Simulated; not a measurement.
Breaking a bond: NaH, singlet.

Level of theory: the program with full CI/aug-cc-pVTZ, frozen core.

Question: Relative to R = 1.94 Å, what are the energies at R = 2.23, 2.86, 4.65, 6.62 Å?

Answer: 3.5 kcal/mol at 2.23 Å, 18.7 kcal/mol at 2.86 Å, 42.8 kcal/mol at 4.65 Å, 44.4 kcal/mol at 6.62 Å.
